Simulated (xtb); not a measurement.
H$_{4}$Si$_{2}$, triplet, at a GFN2-xTB geometry (a higher spin typed on purpose: for a closed-shell molecule this is an excited state); GFN2-xTB with GBSA(acetonitrile) (xtb).

Here is a job for xtb.
```
$ xtb mol.xyz --gfn 2 --uhf 2 --gbsa acetonitrile --json

# file mol.xyz
6

Si    -1.09817874    -0.02163853    -0.29819293
Si     1.09782891     0.02686587     0.29905466
H     -1.94604439     1.00726785     0.30774828
H     -1.78157350    -1.31187922    -0.20219162
H      1.94062976    -1.06485407    -0.18961699
H      1.79188569     1.29628259     0.07199601
```

The log (banner, timings and long lists left out):

```
   ID    Z sym.   atoms
    1   14 Si     1, 2
    2    1 H      3-6

           -------------------------------------------------
          |                Calculation Setup                |
           -------------------------------------------------

           -------------------------------------------------
          |                 G F N 2 - x T B                 |
           -------------------------------------------------

      * Solvation model:               GBSA
        Solvent                        acetonitrile
        Parameter file                 internal GFN2-xTB/GBSA
        Dielectric constant                3.7500E+01
        Reference state                gsolv [1 M gas/solution]
        Free energy shift                  2.0473E-03 Eh       1.2847E+00 kcal/mol
        Temperature                        2.9815E+02 K
        Density                            7.8600E-01 kg/L
        Solvent mass                       4.1050E+01 g/mol
        Interaction kernel             Still
        Born radius scaling (c1)           1.5800E+00
        Born radii integrator          GBOBC
        Born offset                        1.3788E-02 a0       2.6056E-02 AA
        H-bond correction              true
        Ion screening                  false
        Surface tension                    1.0000E-05 Eh       1.5569E+01 dyn/cm
        Grid points                               230 per atom

          ...................................................
          :                      SETUP                      :
          :.................................................:
          :  # basis functions                  24          :
          :  # atomic orbitals                  22          :
          :  # shells                           10          :
          :  # electrons                        12          :
          :  max. iterations                   250          :
          :  Hamiltonian                  GFN2-xTB          :
          :  restarted?                      false          :
          :  GBSA solvation                   true          :
          :  PC potential                    false          :
          :  electronic temp.          300.0000000     K    :
          :  accuracy                    1.0000000          :
          :  -> integral cutoff          0.2500000E+02      :
          :  -> integral neglect         0.1000000E-07      :
          :  -> SCF convergence          0.1000000E-05 Eh   :
          :  -> wf. convergence          0.1000000E-03 e    :
          :  Broyden damping             0.4000000          :
          :  net charge                          0          :
          :  unpaired electrons                  2          :
          ...................................................

 iter      E             dE          RMSdq      gap      omega  full diag
   1     -5.3861102 -0.538611E+01  0.504E+00    1.80       0.0  T
   2     -5.4052499 -0.191397E-01  0.337E+00    1.71       1.0  T
   3     -5.4062161 -0.966224E-03  0.158E+00    1.66       1.0  T
   4     -5.4064250 -0.208949E-03  0.351E-01    1.65       1.0  T
   5     -5.4064291 -0.410020E-05  0.676E-02    1.66       1.0  T
   6     -5.4064292 -0.970854E-07  0.247E-02    1.66       1.7  T
   7     -5.4064292 -0.141181E-08  0.282E-03    1.66      14.5  T
   8     -5.4064293 -0.870371E-08  0.140E-03    1.66      29.2  T
   9     -5.4064293 -0.133319E-09  0.271E-04    1.66     150.8  T
  10     -5.4064293 -0.534026E-10  0.134E-04    1.66     305.1  T

   *** convergence criteria satisfied after 10 iterations ***

 transition dipole moment (au) for excitation:           6           7
     X       Y       Z
  -1.9353   0.0149  -0.8761  total (au/Debye):    2.124   5.400
 dE (eV)             :    1.285
 oscillator strength :  0.20087E+00

         :::::::::::::::::::::::::::::::::::::::::::::::::::::
         ::                     SUMMARY                     ::
[...]
         :: total energy              -5.360226497145 Eh    ::
[...]
           -------------------------------------------------

    * Orbital Energies and Occupations

         #    Occupation            Energy/Eh            Energy/eV
      -------------------------------------------------------------
         1        2.0000           -0.7185773             -19.5535
         2        2.0000           -0.6040921             -16.4382
         3        2.0000           -0.4272059             -11.6249
         4        2.0000           -0.4211880             -11.4611
         5        2.0000           -0.3783870             -10.2964
         6        1.0000           -0.3026819              -8.2364
         7        1.0000           -0.2554758              -6.9519 (HOMO)
         8                         -0.1945151              -5.2930 (LUMO)
         9                         -0.1758668              -4.7856
        10                         -0.1438806              -3.9152
        11                         -0.1378440              -3.7509
        12                         -0.1322341              -3.5983
        13                         -0.0746634              -2.0317
        14                         -0.0722621              -1.9664
        15                         -0.0556384              -1.5140
        16                         -0.0147226              -0.4006
        17                          0.0242801               0.6607
        18                          0.4991642              13.5830
       ...                                ...                  ...
        22                          0.8713481              23.7106
      -------------------------------------------------------------
                  HL-Gap            0.0609607 Eh            1.6588 eV
             Fermi-level           -0.2827650 Eh           -7.6944 eV

     #   Z          covCN         q      C6AA      α(0)
     1  14 Si       2.789     0.250   185.778    29.925
     2  14 Si       2.789     0.250   185.778    29.925
     3   1 H        0.918    -0.127     6.602     4.019
     4   1 H        0.918    -0.123     6.462     3.976
     5   1 H        0.918    -0.123     6.462     3.976
     6   1 H        0.918    -0.127     6.602     4.019

 Mol. C6AA /au·bohr⁶  :       1381.550786
 Mol. C8AA /au·bohr⁸  :      70115.666683
 Mol. α(0) /au        :         75.838720

Wiberg/Mayer (AO) data.
largest (>0.10) Wiberg bond orders for each atom

 ---------------------------------------------------------------------------
     #   Z sym  total        # sym  WBO       # sym  WBO       # sym  WBO
 ---------------------------------------------------------------------------
     1  14 Si   2.983 --     2 Si   1.109     3 H    0.888     4 H    0.888
     2  14 Si   2.983 --     1 Si   1.109     6 H    0.888     5 H    0.888
     3   1 H    0.983 --     1 Si   0.888
     4   1 H    0.984 --     1 Si   0.888
     5   1 H    0.984 --     2 Si   0.888
     6   1 H    0.983 --     2 Si   0.888
 ---------------------------------------------------------------------------

Topologies differ in total number of bonds
Writing topology from bond orders to xtbtopo.mol

molecular dipole:
                 x           y           z       tot (Debye)
 q only:       -0.000       0.005       0.001
   full:        0.001      -0.017      -0.003       0.043
molecular quadrupole (traceless):
                xx          xy          yy          xz          yz          zz
 q only:       -2.874      -0.354      -0.481       1.203      -0.563       3.355
  q+dip:       -2.169      -0.124       0.783      -0.442      -0.131       1.386
   full:       -3.410      -0.101       1.401      -1.333      -0.194       2.010

           -------------------------------------------------
          | TOTAL ENERGY               -5.360226497145 Eh   |
          | GRADIENT NORM               0.004162361468 Eh/α |
          | HOMO-LUMO GAP               1.658824554402 eV   |
           -------------------------------------------------

normal termination of xtb
```
